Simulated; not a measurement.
A self-consistent single point of AlCr2C (P6_3/mmc, 8 atoms in the cell) with the unnamed code

Computed with PBE, PAW files (plane waves; the unnamed code).

The input file:

Input for a build of the unnamed code from before 0.2:
```yaml
# AlCr2C
crystal:
  lattice:
    - [2.782724, 0.000000, 0.000000]
    - [-1.391362, 2.409909, 0.000000]
    - [0.000000, 0.000000, 12.412349]
  atoms:
    - { symbol: Al, position: [0.666667, 0.333333, 0.250000] }
    - { symbol: Al, position: [0.333333, 0.666667, 0.750000] }
    - { symbol: Cr, position: [0.333333, 0.666667, 0.414940] }
    - { symbol: Cr, position: [0.666667, 0.333333, 0.585060] }
    - { symbol: Cr, position: [0.666667, 0.333333, 0.914940] }
    - { symbol: Cr, position: [0.333333, 0.666667, 0.085060] }
    - { symbol: C, position: [0.000000, 0.000000, 0.500000] }
    - { symbol: C, position: [0.000000, 0.000000, 0.000000] }
kpoints:
  mp_grid: { grid: [9, 9, 2] }
hamiltonian:
  xc: pbe
  pseudopotentials: { paw: { folder: ./paw }, kind: paw }
scf:
  occupations: { method: fermi_dirac, width: 0.136 }
output:
  forces: true
  eigenvalues: true
  stress: true
```

Output (repeated stretches shortened):

```
WARN the atoms were moved onto the symmetric positions of the space group found under crystal.symmetry.tolerance 1.0e-5 (fractional …
WARN basis.ecutwfc = 420 eV, the default
WARN dft: RAYON_NUM_THREADS=1 ignored (pool sized by the plan → 1); use --threads N
scf.n_bands auto-derived: 44 (N_el = 70.0; filled up to band 35; 43 by the electrons, moments and atoms)
Pseudopotentials: kind: paw
Pseudopotential: Al, paw, valence charge 3
Pseudopotential: Cr, paw, valence charge 14
Pseudopotential: C, paw, valence charge 4
Crystal: 8 atoms, lattice volume = 83.239 Å³
Basis set: ecut = 420 eV, 1649 PW (Γ), exchange–correlation on 40×40×180 points (8 copies of the dense FFT grid, shifted against one another)
Bands: 44, of which v1, the nominal top of the filled ones, is band 35 counted from 1 (34 counted from 0)
Symmetry: 24 space group operations
Space group: P63/mmc (ITA 194), of the structure as read, at distance tolerance 4.4e-5 Å
k-points: 24 of 162
Initial density: superposition of atomic densities (chi_scale 0.1, normalization cell, long waves kept (reshape's long-wave potential 0.28 eV rms))
Initial wavefunctions: pseudopotential atomic-orbital guess
Eigensolver: davidson
Functional: x = pbe(κ = 0.804, μ = 0.2195149727645171), c = pbe(β = 0.06672455060314922)
SCF iter   1: F=—  HF=-15101.670656 eV  |F-HF|=—  |Δ(HF+E_count)|=         —  Δρ=2.73e-1  dr2=6.93e1  ethr=3.10e-3  ⟨swp⟩=5.6  Hψ=3723  notcnv=0
all-band conjugate gradients solve this SCF's bands
preconditioner: auto → Kerker (q_TF=auto, 2.651 Å⁻¹)
SCF iter   2: F=—  HF=-15090.193975 eV  |F-HF|=—  |Δ(HF+E_count)|=    1.15e1  Δρ=6.56e-2  dr2=4.28e0  ethr=3.10e-3  ⟨swp⟩=4.0  Hψ=2843  notcnv=0
SCF iter   3: F=—  HF=-15089.312901 eV  |F-HF|=—  |Δ(HF+E_count)|=   8.81e-1  Δρ=2.05e-2  dr2=2.47e-1  ethr=3.10e-3  ⟨swp⟩=2.0  Hψ=1833  notcnv=0
SCF iter   4: F=—  HF=-15089.285109 eV  |F-HF|=—  |Δ(HF+E_count)|=   2.78e-2  Δρ=3.85e-3  dr2=7.85e-3  ethr=3.53e-4  ⟨swp⟩=2.3  Hψ=1607  notcnv=0
SCF iter   5: F=—  HF=-15089.287134 eV  |F-HF|=—  |Δ(HF+E_count)|=   2.02e-3  Δρ=1.53e-3  dr2=1.48e-3  ethr=1.12e-5  ⟨swp⟩=2.0  Hψ=1404  notcnv=0
SCF iter   6: F=—  HF=-15089.286865 eV  |F-HF|=—  |Δ(HF+E_count)|=   2.68e-4  Δρ=4.83e-4  dr2=1.99e-4  ethr=2.11e-6  ⟨swp⟩=2.1  Hψ=1548  notcnv=0
SCF iter   7: F=—  HF=-15089.286835 eV  |F-HF|=—  |Δ(HF+E_count)|=   3.03e-5  Δρ=1.20e-4  dr2=1.31e-5  ethr=2.85e-7  ⟨swp⟩=2.0  Hψ=1365  notcnv=0
SCF iter   8: F=—  HF=-15089.286828 eV  |F-HF|=—  |Δ(HF+E_count)|=   7.59e-6  Δρ=5.05e-5  dr2=2.17e-6  ethr=1.87e-8  ⟨swp⟩=2.1  Hψ=1459  notcnv=0
SCF iter   9: F=—  HF=-15089.286827 eV  |F-HF|=—  |Δ(HF+E_count)|=   4.73e-7  Δρ=1.02e-5  dr2=1.38e-7  ethr=3.10e-9  ⟨swp⟩=2.1  Hψ=1458  notcnv=0
SCF iter  10: F=-15089.286827 eV  HF=-15089.286827 eV  |F-HF|=7.09e-9  |Δ(HF+E_count)|=   3.06e-8  Δρ=1.65e-6  dr2=7.99e-9  ethr=1.43e-10  ⟨swp⟩=5.7  Hψ=3390  notcnv=0
SCF 1 converged in 10 iterations: F = -15089.286827 eV  dr2 = 7.99e-9
SCF converged after 10 iterations
Free energy (F): -15089.286827 eV
Harris-Foulkes:  -15089.286827 eV  (|F-HF|=7.09e-9)
Internal energy: -15088.908287 eV  (E = F + TS)
E sigma→0 (E₀):  -15089.097557 eV
Entropy (-TS):   -0.378540 eV (-47.317 meV/atom)
Fermi energy:    15.951682 eV
--- Per-component energies (eV) ---
  E_band       = -665.834009
  E_kinetic    = 1452.859797
  E_local      = -8052.945831  (includes V_loc(G=0)·N_el)
  E_nonlocal   = 236.060815
  E_hartree    = 3789.096579
  E_xc         = -642.676199
  E_vxc        = -777.404425  (∫ρ·V_xc dr)
  E_paw        = -6014.489337  (= ΣΔE_a)
  E_vpaw       = -1102.609663  (= ΣTr[D̂ρ^β])
  E_aug_tail   = 0.003167  (compensation charges beyond the density's cutoff)
  E_ewald      = -5856.817280
  E_smearing   = -0.378540  (= −TS)
  E_closure    = 0.000000  (closes the sum)
  Σ components = -15089.286827   (vs F -15089.286827, Δ=0.00e0)
--- Forces (eV/Å), atoms counted from 1 ---
  atom   1  Al     0.00000000    -0.00000000     0.00000000
  atom   2  Al    -0.00000000     0.00000000     0.00000000
  atom   3  Cr     0.00000000     0.00000000    -0.55177878
  atom   4  Cr    -0.00000000    -0.00000000     0.55177878
  atom   5  Cr    -0.00000000    -0.00000000    -0.55177878
  atom   6  Cr     0.00000000     0.00000000     0.55177878
  atom   7  C      0.00000000     0.00000000     0.00000000
  atom   8  C     -0.00000000     0.00000000    -0.00000000
  max |Σ_I F_I| component: 1.11e-16 eV/Å
--- Stress (GPa, compression-positive) ---
       15.518824      -0.000000       0.000000
        0.000000      15.518824       0.000000
        0.000000       0.000000      17.431466
  P = ⅓ Tr σ = 16.1564 GPa (161.564 kbar)
  The stress holds the Pulay correction. Without it, at fixed plane waves, as pw.x and ABINIT print it: P = 16.0022 GPa
--- Band table (eV; the first three rows and the last of 24) ---
  k-point 0: bands = ["-55.9320", "-55.9319", "-55.8658", "-55.8658", "-27.4381", "-27.4360", "-27.1711", "-27.1711", "-27.1711", "-27.1711", "-27.1260", "-27.1260", "-27.1259", "-27.1259", "-27.0836", "-27.0814", "2.2115", "2.3232", "6.0473", [...]
  k-point 1: bands = ["-55.9320", "-55.9320", "-55.8658", "-55.8658", "-27.4371", "-27.4371", "-27.1711", "-27.1711", "-27.1711", "-27.1711", "-27.1259", "-27.1259", "-27.1259", "-27.1259", "-27.0825", "-27.0825", "2.2655", "2.2655", "6.3789", [...]
  k-point 2: bands = ["-55.9247", "-55.9247", "-55.8620", "-55.8620", "-27.4295", "-27.4276", "-27.2191", "-27.2188", "-27.1855", "-27.1855", "-27.1577", "-27.1575", "-27.1302", "-27.1302", "-27.0799", "-27.0780", "2.4386", "2.5359", "6.3573", [...]
  k-point 23: bands = ["-55.8456", "-55.8456", "-55.8455", "-55.8455", "-27.4639", "-27.4639", "-27.4255", "-27.4255", "-27.4255", "-27.4255", "-27.3285", "-27.3285", "-27.1443", "-27.1443", "-27.1434", "-27.1434", "4.6099", "4.6099", "9.8844", [...]
```

The run converged in 10 iterations.

The starting cell comes from a database of computed structures (which also holds hypothetical and non-ambient phases and stackings), without a prior relaxation at this level. Its lattice was rescaled by a random factor within 2.5 % of one. Spin polarisation is off. With a pressure of about 16 GPa the cell is away from its equilibrium volume at this level. The unnamed code's pressure includes its estimate of the finite-basis (Pulay) stress.
